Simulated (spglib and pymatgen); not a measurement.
Space group Pnma (No. 62); a = 6.747 Å, b = 4.111 Å, c = 6.851 Å, α = β = γ = 90.00°

| atom | site | symmetry | x | y | z |
|---|---|---|---|---|---|
| Tm | 4c | .m. | 0.0164 | 0.7500 | 0.3090 |
| Co | 4c | .m. | 0.1466 | 0.2500 | 0.0631 |
| Si | 4c | .m. | 0.3027 | 0.2500 | 0.3944 |

**Question.** Compute the powder pattern for Cu Kα radiation (λ = 1.54184 Å).

**Answer.** Simulated powder pattern, Cu Kα, λ = 1.54184 Å (kinematic, ideal powder, no thermal factors, no anomalous dispersion; the 30 strongest lines at most, above 1 %, up to 2θ = 90°):

```csv
2θ (°),I/Imax (%),hkl
25.26,56,(011)
26.01,11,(002)
26.42,30,(200)
28.57,5.9,(111)
29.52,5.8,(201)
36.65,74,(112)
36.88,100,(211)
37.42,31,(202)
41.76,30,(103)
42.30,19,(301)
43.62,8.0,(212)
44.05,33,(020)
45.43,22,(013)
47.99,4.0,(311)
52.10,10,(220)
57.52,8.3,(303)
59.14,16,(222)
60.11,13,(114)
60.89,20,(411)
61.26,8.3,(402)
62.31,19,(123)
62.72,11,(321)
70.08,8.7,(105)
73.18,22,(314)
75.18,7.6,(323)
76.13,8.7,(132)
76.27,12,(231)
78.49,8.0,(422)
79.89,5.3,(512)
86.59,10,(125)
```

Structure: Materials Project mp-1102633, relaxed with DFT. Analysis: spglib and pymatgen, 0.01 Å.
